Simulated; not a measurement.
## 7Li NMR of paramagnetic Li2VP2O7

How far does V shift the 7Li, 31P and 17O resonances of Li2VP2O7 at 330 K?

Calculated with an electronic-structure code; DFT, PBEsol+U, plane-wave PAW, default files (PAW set soft_2), collinear spin, scalar-relativistic.

## Step 1: The starting structure

The cell holds 24 atoms: 2 V, 4 P, 14 O and 4 Li. Cell: a = 5.114 Å, b = 5.116 Å, c = 13.335 Å, α = 80.8°, β = 80.8°, γ = 60.1°.

The cell is a computed entry of the Materials Project; it need not be the form that is stable at ambient conditions. The atoms were relaxed beforehand at this level of theory at fixed cell, with all moments parallel.

## Step 2: Saturated spin state

With all V moments parallel, the spin density at each nucleus is that of the fully magnetised paramagnet. A Hubbard U holds the open shell closer to the ion than the plain functional does, which changes how much spin reaches the ligands.

The input, input.yaml:

```yaml
crystal:
  lattice:
    - [5.1136606239, 0.0, 0.0]
    - [2.5486682068, 4.4356502244, 0.0]
    - [2.1303595124, 1.2354414007, 13.1056299224]
  atoms:
    - { symbol: V, position: [0.999672983, 0.5005181338, 0.5000088902], spin: 3.0 }
    - { symbol: V, position: [0.4997149916, 1.0004484925, 1.0000149447], spin: 3.0 }
    - { symbol: P, position: [0.2086623763, 0.7037531405, 0.8711698714] }
    - { symbol: P, position: [0.2965275776, 0.7914071578, 0.6288537059] }
    - { symbol: P, position: [0.7028487915, 0.2096231475, 0.3711611721] }
    - { symbol: P, position: [0.7907748588, 0.2971274174, 0.1288450918] }
    - { symbol: O, position: [0.5220060469, 0.2935748656, 0.0937023599] }
    - { symbol: O, position: [0.6036433713, 0.7811855017, 0.6006609414] }
    - { symbol: O, position: [0.0335059613, 0.0967395995, 0.5936091736] }
    - { symbol: O, position: [0.2408547724, 0.7590258194, 0.7499969191] }
    - { symbol: O, position: [0.7063385033, 0.4782028918, 0.4063875199] }
    - { symbol: O, position: [0.9033501322, 0.9668937632, 0.9063434586] }
    - { symbol: O, position: [0.2188413235, 0.3968022999, 0.8994570808] }
    - { symbol: O, position: [0.780595321, 0.6040747536, 0.1005549433] }
    - { symbol: O, position: [0.0960666012, 0.0339910797, 0.0936534375] }
    - { symbol: O, position: [0.2930371909, 0.5228748907, 0.5935872706] }
    - { symbol: O, position: [0.7587005295, 0.2417817775, 0.2500156344] }
    - { symbol: O, position: [0.9658395292, 0.9043286426, 0.4064472862] }
    - { symbol: O, position: [0.395708634, 0.2198895722, 0.3993233373] }
    - { symbol: O, position: [0.477410309, 0.7073168501, 0.9063269252] }
    - { symbol: Li, position: [0.1323476885, 0.6422332973, 0.1003568042] }
    - { symbol: Li, position: [0.3577450197, 0.867946075, 0.3998945037] }
    - { symbol: Li, position: [0.6416163655, 0.1331174652, 0.6001171861] }
    - { symbol: Li, position: [0.8670681218, 0.3586303654, 0.899655542] }
magnetization:
  spin_polarized: true
kpoints:
  mp_grid: { grid: [5, 5, 2] }
scf:
  lower_state_search: "off"
  occupations: { method: fermi_dirac, width: 0.02 }
hamiltonian:
  xc: pbesol
  hubbard: [{ species: V, l: d, u_eff: 3.25 }]
output:
  efg:
    contact_densities: true
    quadrupole_moments_barn: { V: -0.052, O: -0.02558, Li: -0.0401 }
  forces: false
  write_density: true
  write_potential: true
  elf: true
  volumetric_format: npy
```

Launch:

```
$ dft run input.yaml --threads 4 --pin off --max-ram 16384MiB --backend cpu --events-out ev --progress --plain --runs-dir out
```

Numbers of over 12 decimals in the logs are rounded to 6 here.

The log of the run:

```text
[a pick of lines, long numbers rounded; other set-up, energy and force rows are left out]
Functional definition: PBEsol
Crystal: 24 atoms, lattice volume = 297.267 Å³
Basis set: ecut = 420 eV, 5843 PW (Γ)
Symmetry: 1 space group operations
Magnetic group: BNS 1.1 (UNI 1), of the structure as read, at distance tolerance 6.7e-5 Å
k-points: 26 of 50 (time reversal used)
Functional: x = pbesol(κ = 0.804, μ = 0.123457), c = pbesol(β = 0.046)
SCF iter   1: F=—  HF=-17430.513923 eV  |F-HF|=—  |Δ(HF+E_count)|=         —  Δρ=1.50e-1 (↑1.50e-1 ↓5.32e-2)  dr2=2.07e2  dr2_m=8.27e0  M=6.726 μB ∫|m|=10.859 μB  β_m=0.30  ethr=3.10e-3  ⟨swp⟩=7.2  Hψ=23468  notcnv=0  defer=173
preconditioner: auto → Kerker (q_TF=auto, 2.412 Å⁻¹)  [metal: Δε(μ)=0.009 eV  Ē_g=14.487 eV  σ=0.020 eV  W_gap=0.11  n_scr=58 (ndim 8)  ℏωp=23.4 eV  f_vac=0.102  D(μ)=19.78/eV (n_scr^D=206)]
SCF iter   2: F=—  HF=-17413.500829 eV  |F-HF|=—  |Δ(HF+E_count)|=    1.70e1  Δρ=4.59e-2 (↑4.59e-2 ↓3.54e-2)  dr2=2.17e1  dr2_m=6.64e-1  M=6.000 μB ∫|m|=6.974 μB  β_m=0.30  ethr=3.10e-3  ⟨swp⟩=4.1  Hψ=10828  notcnv=0  defer=975
preconditioner: auto → Resta (q_TF=auto, 2.412 Å⁻¹)  ε∞=3.4  [insulator: Δε(μ)=1.208 eV  Ē_g=15.236 eV  σ=0.020 eV  W_gap=1.00  n_scr=58 (ndim 8)  ℏωp=23.4 eV  f_vac=0.097  D(μ)=0.00/eV (n_scr^D=0)  ε∞_Penn≈3.4]
SCF iter   3: F=—  HF=-17410.493415 eV  |F-HF|=—  |Δ(HF+E_count)|=    3.01e0  Δρ=2.78e-2 (↑2.78e-2 ↓2.02e-2)  dr2=7.98e0  dr2_m=4.21e-1  M=6.000 μB ∫|m|=6.751 μB  β_m=0.30  ethr=3.10e-3  ⟨swp⟩=2.9  Hψ=9142  notcnv=0  defer=1091
SCF iter   4: F=—  HF=-17410.016320 eV  |F-HF|=—  |Δ(HF+E_count)|=   4.77e-1  Δρ=2.13e-2 (↑2.13e-2 ↓1.46e-2)  dr2=3.62e0  dr2_m=2.81e-1  M=6.000 μB ∫|m|=6.576 μB  β_m=0.65  ethr=3.10e-3  ⟨swp⟩=4.1  Hψ=6948  notcnv=0  defer=1080
SCF iter   5: F=—  HF=-17410.278906 eV  |F-HF|=—  |Δ(HF+E_count)|=   2.63e-1  Δρ=3.66e-3 (↑3.66e-3 ↓2.75e-3)  dr2=1.89e-1  dr2_m=2.56e-3  M=6.000 μB ∫|m|=6.298 μB  β_m=0.67  ethr=2.55e-3  ⟨swp⟩=5.0  Hψ=10781  notcnv=0  defer=1060
SCF iter   6: F=—  HF=-17410.282192 eV  |F-HF|=—  |Δ(HF+E_count)|=   3.29e-3  Δρ=1.47e-3 (↑1.47e-3 ↓1.34e-3)  dr2=3.69e-2  dr2_m=4.29e-4  M=6.000 μB ∫|m|=6.254 μB  β_m=0.78  ethr=1.33e-4  ⟨swp⟩=5.4  Hψ=9300  notcnv=0  defer=1050
SCF iter   7: F=—  HF=-17410.306662 eV  |F-HF|=—  |Δ(HF+E_count)|=   2.45e-2  Δρ=5.47e-4 (↑5.47e-4 ↓4.72e-4)  dr2=5.52e-3  dr2_m=6.74e-5  M=6.000 μB ∫|m|=6.246 μB  β_m=0.89  ethr=2.60e-5  ⟨swp⟩=4.7  Hψ=7822  notcnv=0  defer=1046
SCF iter   8: F=—  HF=-17410.316400 eV  |F-HF|=—  |Δ(HF+E_count)|=   9.74e-3  Δρ=4.46e-4 (↑4.46e-4 ↓4.23e-4)  dr2=1.76e-3  dr2_m=7.31e-6  M=6.000 μB ∫|m|=6.242 μB  β_m=0.78  ethr=3.89e-6  ⟨swp⟩=3.9  Hψ=8298  notcnv=0  defer=1042
SCF iter   9: F=—  HF=-17410.316854 eV  |F-HF|=—  |Δ(HF+E_count)|=   4.53e-4  Δρ=1.30e-4 (↑1.30e-4 ↓1.14e-4)  dr2=1.51e-4  dr2_m=3.76e-6  M=6.000 μB ∫|m|=6.242 μB  β_m=0.83  ethr=1.24e-6  ⟨swp⟩=2.7  Hψ=7634  notcnv=0  defer=1041
SCF iter  10: F=—  HF=-17410.317118 eV  |F-HF|=—  |Δ(HF+E_count)|=   2.64e-4  Δρ=4.69e-5 (↑4.69e-5 ↓2.45e-5)  dr2=9.98e-6  dr2_m=1.06e-6  M=6.000 μB ∫|m|=6.242 μB  β_m=0.91  ethr=1.06e-7  ⟨swp⟩=2.9  Hψ=7666  notcnv=0  defer=1041
SCF iter  11: F=—  HF=-17410.316996 eV  |F-HF|=—  |Δ(HF+E_count)|=   1.22e-4  Δρ=4.01e-5 (↑4.01e-5 ↓3.17e-5)  dr2=9.37e-6  dr2_m=3.23e-7  M=6.000 μB ∫|m|=6.242 μB  β_m=0.80  ethr=7.03e-9  ⟨swp⟩=2.8  Hψ=8949  notcnv=0  defer=1041
SCF iter  12: F=—  HF=-17410.316997 eV  |F-HF|=—  |Δ(HF+E_count)|=   1.20e-6  Δρ=1.53e-5 (↑1.53e-5 ↓5.40e-6)  dr2=3.52e-7  dr2_m=1.40e-7  M=6.000 μB ∫|m|=6.243 μB  β_m=0.90  ethr=6.60e-9  ⟨swp⟩=2.0  Hψ=7171  notcnv=0  defer=1041
SCF iter  13: F=—  HF=-17410.316999 eV  |F-HF|=—  |Δ(HF+E_count)|=   1.94e-6  Δρ=9.44e-6 (↑9.44e-6 ↓6.06e-6)  dr2=3.80e-7  dr2_m=3.18e-8  M=6.000 μB ∫|m|=6.242 μB  β_m=0.95  ethr=7.04e-11  ⟨swp⟩=18.3  Hψ=32784  notcnv=0
SCF iter  14: F=—  HF=-17410.317000 eV  |F-HF|=—  |Δ(HF+E_count)|=   6.69e-7  Δρ=6.67e-6 (↑6.67e-6 ↓5.65e-6)  dr2=3.02e-7  dr2_m=6.68e-9  M=6.000 μB ∫|m|=6.242 μB  β_m=0.84  ethr=2.48e-10  ⟨swp⟩=2.6  Hψ=7835  notcnv=0
SCF iter  15: F=-17410.317000 eV  HF=-17410.317000 eV  |F-HF|=2.45e-8  |Δ(HF+E_count)|=   9.63e-8  Δρ=1.13e-6 (↑1.13e-6 ↓6.84e-7)  dr2=6.34e-9  dr2_m=7.29e-10  M=6.000 μB ∫|m|=6.242 μB  ethr=7.04e-11  ⟨swp⟩=3.2  Hψ=16053  notcnv=0
SCF 1 converged in 15 iterations: F = -17410.317000 eV  dr2 = 6.34e-9
SCF converged after 15 iterations
Magnetization: 6.0000 μB (74.0000 up, 68.0000 down)
Absolute magnetization: 6.2442 μB (∫|ρ↑−ρ↓|, with the PAW one-centre terms)
Per-site moments (μB) at R_I (Å): [(2.286165, 0.888120), (2.286603, 0.888312), (0.00299993, 0.631320), (0.00300218, 0.631325), (0.00300092, 0.631320), (0.00300121, 0.631314), (-0.00195595, 0.631314), (-0.00266138, 0.631854), (-0.00248362, 0.631488), (0.000113053, 0.656459), (-0.00194795, 0.631320), (-0.00248739, 0.631476), (-0.00267236, 0.631832), (-0.00267034, 0.631826), (-0.00248627, 0.631477), (-0.00194491, 0.631325), (0.000112915, 0.656483), (-0.00248503, 0.631483), (-0.00266247, 0.631848), (-0.00195887, 0.631320), (0.000615637, 0.784020), (0.00061612, 0.784093), (0.0006163, 0.784103), (0.000615459, 0.784047)]
Free energy (F): -17410.317000 eV
Fermi energy:    6.798940 eV
[...]
atom   6  P  V_zz =    +5.423704   η = 0.0309   by run symmetry: allowed
            electrostatic potential = -1487.504570 V   contact ρ = 15949.453690 e/Å³   contact ρ_s (e/Å³): all electrons +0.233983, valence +0.229284
  atom   7  O  V_zz =    +8.992015   η = 0.3381   by run symmetry: allowed   C_q = -5.5618 MHz
            electrostatic potential = -618.987171 V   contact ρ = 2142.065255 e/Å³   contact ρ_s (e/Å³): all electrons -0.122870, valence -0.121565
  atom   8  O  V_zz =    +9.014632   η = 0.2602   by run symmetry: allowed   C_q = -5.5757 MHz
            electrostatic potential = -618.940550 V   contact ρ = 2142.173227 e/Å³   contact ρ_s (e/Å³): all electrons -0.112541, valence -0.113117
  atom   9  O  V_zz =    +9.059136   η = 0.2829   by run symmetry: allowed   C_q = -5.6033 MHz
            electrostatic potential = -618.971497 V   contact ρ = 2142.106862 e/Å³   contact ρ_s (e/Å³): all electrons -0.124437, valence -0.124154
  atom  10  O  V_zz =   +15.539827   η = 0.0072   by run symmetry: allowed   C_q = -9.6117 MHz
            electrostatic potential = -617.680284 V   contact ρ = 2139.107874 e/Å³   contact ρ_s (e/Å³): all electrons +0.037913, valence +0.036822
  atom  11  O  V_zz =    +8.998020   η = 0.3383   by run symmetry: allowed   C_q = -5.5655 MHz
            electrostatic potential = -618.986496 V   contact ρ = 2142.062812 e/Å³   contact ρ_s (e/Å³): all electrons -0.122826, valence -0.121505
  atom  12  O  V_zz =    +9.056887   η = 0.2844   by run symmetry: allowed   C_q = -5.6019 MHz
            electrostatic potential = -618.972030 V   contact ρ = 2142.107476 e/Å³   contact ρ_s (e/Å³): all electrons -0.124300, valence -0.124033
  atom  13  O  V_zz =    +9.020810   η = 0.2602   by run symmetry: allowed   C_q = -5.5796 MHz
            electrostatic potential = -618.941605 V   contact ρ = 2142.171033 e/Å³   contact ρ_s (e/Å³): all electrons -0.112652, valence -0.113248
  atom  14  O  V_zz =    +9.020684   η = 0.2600   by run symmetry: allowed   C_q = -5.5795 MHz
            electrostatic potential = -618.941558 V   contact ρ = 2142.170362 e/Å³   contact ρ_s (e/Å³): all electrons -0.112686, valence -0.113275
  atom  15  O  V_zz =    +9.056585   η = 0.2844   by run symmetry: allowed   C_q = -5.6017 MHz
            electrostatic potential = -618.972205 V   contact ρ = 2142.107167 e/Å³   contact ρ_s (e/Å³): all electrons -0.124314, valence -0.124044
  atom  16  O  V_zz =    +8.998811   η = 0.3382   by run symmetry: allowed   C_q = -5.5660 MHz
            electrostatic potential = -618.986427 V   contact ρ = 2142.062170 e/Å³   contact ρ_s (e/Å³): all electrons -0.122884, valence -0.121555
  atom  17  O  V_zz =   +15.539154   η = 0.0071   by run symmetry: allowed   C_q = -9.6113 MHz
            electrostatic potential = -617.680832 V   contact ρ = 2139.108768 e/Å³   contact ρ_s (e/Å³): all electrons +0.037914, valence +0.036823
  atom  18  O  V_zz =    +9.058376   η = 0.2830   by run symmetry: allowed   C_q = -5.6028 MHz
            electrostatic potential = -618.971764 V   contact ρ = 2142.106670 e/Å³   contact ρ_s (e/Å³): all electrons -0.124450, valence -0.124170
  atom  19  O  V_zz =    +9.014224   η = 0.2601   by run symmetry: allowed   C_q = -5.5755 MHz
            electrostatic potential = -618.940587 V   contact ρ = 2142.173851 e/Å³   contact ρ_s (e/Å³): all electrons -0.112469, valence -0.113050
  atom  20  O  V_zz =    +8.992517   η = 0.3380   by run symmetry: allowed   C_q = -5.5621 MHz
            electrostatic potential = -618.987309 V   contact ρ = 2142.065703 e/Å³   contact ρ_s (e/Å³): all electrons -0.122872, valence -0.121574
  atom  21  Li V_zz =    +0.342333   η = 0.0200   by run symmetry: allowed   C_q = -0.3319 MHz
            electrostatic potential = -167.264092 V   contact ρ = 93.062353 e/Å³   contact ρ_s (e/Å³): all electrons -0.000989, valence -0.000936
  atom  22  Li V_zz =    +0.342041   η = 0.0167   by run symmetry: allowed   C_q = -0.3316 MHz
            electrostatic potential = -167.263303 V   contact ρ = 93.062155 e/Å³   contact ρ_s (e/Å³): all electrons -0.001004, valence -0.000951
  atom  23  Li V_zz =    +0.342046   η = 0.0167   by run symmetry: allowed   C_q = -0.3317 MHz
            electrostatic potential = -167.263058 V   contact ρ = 93.062143 e/Å³   contact ρ_s (e/Å³): all electrons -0.001004, valence -0.000952
  atom  24  Li V_zz =    +0.342329   η = 0.0204   by run symmetry: allowed   C_q = -0.3319 MHz
            electrostatic potential = -167.263885 V   contact ρ = 93.062295 e/Å³   contact ρ_s (e/Å³): all electrons -0.000988, valence -0.000935
--- Band table (eV; the first three rows and the last of 52) ---
  k-point 0 ↑: bands = ["-58.1196", "-58.1188", "-38.9149", "-38.9143", "-38.9141", "-38.9135", "-32.1411", "-32.1403", "-32.1371", "-32.1363", "-32.1079", "-32.1071", "-17.7567", "-17.6849", "-16.6343", "-16.4109", "-15.2651", "-15.0729", "-14.3284", "-14.3220", "-14.2926", "-14.2850", "-14.2514", "-14.2434", "-14.2257", "-14.2201", "-7.2548", "-7.0113", "-3.7990", "-3.5127", "-2.8881", "-2.8759", "-2.3465", "-2.345 [...]
  k-point 1 ↑: bands = ["-58.1196", "-58.1188", "-38.9149", "-38.9143", "-38.9141", "-38.9135", "-32.1411", "-32.1403", "-32.1371", "-32.1363", "-32.1079", "-32.1071", "-17.7231", "-17.7228", "-16.5269", "-16.5267", "-15.1630", "-15.1627", "-14.3237", "-14.3225", "-14.2947", "-14.2946", "-14.2380", "-14.2374", "-14.2290", "-14.2288", "-7.1378", "-7.1372", "-3.6500", "-3.6496", "-2.8815", "-2.8814", "-2.3432", "-2.342 [...]
  k-point 2 ↑: bands = ["-58.1196", "-58.1188", "-38.9149", "-38.9143", "-38.9142", "-38.9136", "-32.1412", "-32.1404", "-32.1372", "-32.1363", "-32.1078", "-32.1070", "-17.7388", "-17.6827", "-16.5883", "-16.4114", "-15.2335", "-15.0769", "-14.3510", "-14.3354", "-14.3224", "-14.3054", "-14.2789", "-14.2705", "-14.2472", "-14.2356", "-7.2070", "-7.0248", "-3.7086", "-3.5212", "-2.8923", "-2.8742", "-2.3140", "-2.276 [...]
  k-point 25 ↓: bands = ["-55.4959", "-55.4950", "-38.9138", "-38.9132", "-38.9131", "-38.9125", "-29.5481", "-29.5474", "-29.5429", "-29.5417", "-29.5114", "-29.5104", "-17.6856", "-17.6791", "-16.4447", "-16.4255", "-15.1185", "-15.1022", "-14.4642", "-14.4547", "-14.3164", "-14.3136", "-14.2932", "-14.2842", "-14.2704", "-14.2580", "-7.0757", "-7.0631", "-3.4417", "-3.3680", "-2.7478", "-2.6530", "-2.2752", "-2.22 [...]
Occupation matrices written to <dir>
```

The job ended after 1.7 min (4 threads of Arm Neoverse V2, shared host; peak memory 1.8 GiB; 6.7 min of CPU time).

The cell holds 6.00 μB on 2 V, so S = 1.50. The contact field is B = (2μ₀/3) μB ρ_s, 7.769 T for 1 e/Å³, and A_iso = γB/(2πS) sums over all ions. The valence part leaves out the polarisation of the shells that the files keep in the core (H has none; for Li and Na most or all inner electrons count as valence):

```tsv
site	atom	atoms in cell	links to V	field (T)	valence part (T)	A_iso (MHz)
Li	21	4	3 V through links of 103 to 106° (3)	-0.00768	-0.00727	-0.0847
P	3	4	3 V through links of 131 to 135° (3)	1.82	1.78	20.9
O(1)	7	4	bonded to 1 V at 2.15 Å	-0.955	-0.944	3.67
O(2)	8	4	bonded to 1 V at 2.19 Å	-0.874	-0.879	3.37
O(3)	9	4	bonded to 1 V at 2.18 Å	-0.967	-0.965	3.72
O(4)	10	2	no V within 3.2 Å	0.295	0.286	-1.13
```

Spin density in the ac plane of the conventional cell at fractional y = 0.241, with atoms of V and P and O and Li within 0.2 Å of it.

Values in e/Å³, 13 rows by 16 columns, each cell a mean:
```
0.0 0.0 0.0 0.0 0.0 0.0 0.0 0.0 0.0 0.0 0.2 0.9 0.9 0.1 0.0 0.0
0.0 0.0 0.0 0.0 0.0 0.0 0.0 0.0 0.0 0.0 0.0 0.0 0.0 0.0 0.0 0.0
0.0 0.0 0.0 0.0 0.0 0.0 0.0 0.0 0.0 0.0 0.0 0.0 0.0 0.0 0.0 0.0
0.0 0.0 0.0 0.0 0.0 0.0 0.0 0.0 0.0 0.0 0.0 0.0 0.0 0.0 0.0 0.0
0.0 0.0 0.0 0.0 0.0 0.0 0.0 0.0 0.0 0.0 0.0 0.0 0.0 0.0 0.0 0.0
0.0 0.0 0.0 0.2 0.4 0.2 0.0 0.0 0.0 0.0 0.0 0.0 0.0 0.0 0.0 0.0
0.0 0.0 0.2 1.4 1.8 0.4 0.0 0.0 0.0 0.0 0.0 0.0 0.0 0.0 0.0 0.0
0.0 0.0 0.1 0.2 0.2 0.0 0.0 0.0 0.0 0.0 0.0 0.0 0.0 0.0 0.0 0.0
0.0 0.0 0.0 0.0 0.0 0.0 0.0 0.0 0.0 0.0 0.0 0.0 0.0 0.0 0.0 0.0
0.0 0.0 0.0 0.0 0.0 0.0 0.0 0.0 0.0 0.0 0.0 0.0 0.0 0.0 0.0 0.0
0.0 0.0 0.0 0.0 0.0 0.0 0.0 0.0 0.0 0.0 0.0 0.0 0.0 0.0 0.0 0.0
0.0 0.0 0.0 0.0 0.0 0.0 0.0 0.0 0.0 0.0 0.0 0.0 0.1 0.0 0.0 0.0
0.0 0.0 0.0 0.0 0.0 0.0 0.0 0.0 0.0 0.0 0.1 0.8 1.5 0.4 0.1 0.0
```
Columns run along a (8.9 Å), rows up along c (13.3 Å), edges of the conventional cell, whose origin can differ from the input's. Atoms in or near the plane, at fractional coordinates: V at (0.25, 0.50), V at (0.75, 0.00), P at (0.04, 0.87), P at (0.96, 0.63), P at (0.54, 0.37), P at (0.46, 0.13), O at (0.00, 0.75), O at (0.50, 0.25), Li at (0.11, 0.10), Li at (0.89, 0.40), Li at (0.61, 0.60), Li at (0.39, 0.90).

(Continued in part 2 of 2.)

[Logs are printed without paths, hosts, clocks, repeated set-up lines and the standing remarks that a program may print on its own settings, such as how far it seeks lower states.]

[Hosts, paths, dates, database ids (printed as entryN), source tags and the programs' standing remarks are cut or masked in the printed files.]
